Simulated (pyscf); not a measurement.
# `[CH3][CH]=[N]`, doublet

Gas-phase minimum from PySCF at ωB97X-D3(BJ)/def2-SVP, one conformer. Other isomers of H₃C–CH=N• were not searched in full and may lie lower. 

```
C
H 1 1.0985
H 1 1.1013 2 109.33
H 1 1.1013 2 109.33 3 -117.87
C 1 1.5132 2 110.55 4 -121.06
N 5 1.2481 1 124.82 2 0.06
H 5 1.1118 6 118.18 1 -179.99
```
Charge 0, spin multiplicity 2.

Properties at ωB97X-D3(BJ)/def2-SVP:

```json
{
 "harmonic_wavenumbers_unscaled": "177, 436, 749, 928, 1067, 1069, 1246, 1383, 1457, 1463, 1801, 3020, 3076, 3169, 3199 cm⁻¹",
 "zero_point_energy": "34.7 kcal/mol",
 "rotational_symmetry_number": "1",
 "Entropy of this conformer at 298 K and 1 atm, rigid rotor and harmonic oscillator, modes under 100 cm⁻¹ raised to 100": "267.5 J/(mol K)",
 "dipole_moment": "2.76 D",
 "Spin expectation value S2": "0.761"
}
```

Single-point totals, which compare only within one level (frozen core for MP2 and CC):

| level | total energy (hartree) |
|---|---|
| ωB97X-D3(BJ)/def2-TZVP | -133.40847 |
| PBE/def2-TZVP | -133.17944 |
| r²SCAN/def2-TZVP | -133.27440 |
| B3LYP-D3(BJ)/def2-TZVP | -133.36589 |
| PBE0-D3(BJ)/def2-TZVP | -133.19354 |
| M06-2X/def2-TZVP | -133.28550 |
| ωB97M-D3(BJ)/def2-TZVP | -133.38747 |
| UHF/def2-TZVPP | -132.52604 |
| MP2/def2-TZVPP | -133.00777 |
| CCSD/def2-TZVPP | -133.05022 |
| CCSD(T)/def2-TZVPP | -133.07238 |

Soft torsions are taken as harmonic, which can shift the entropy by several J/(mol K). The CCSD(T) − MP2 part came from the unnamed code, without density fitting, on the same reference. A UHF reference is spin-contaminated (<S²> up to 0.92), which harms MP2 most.
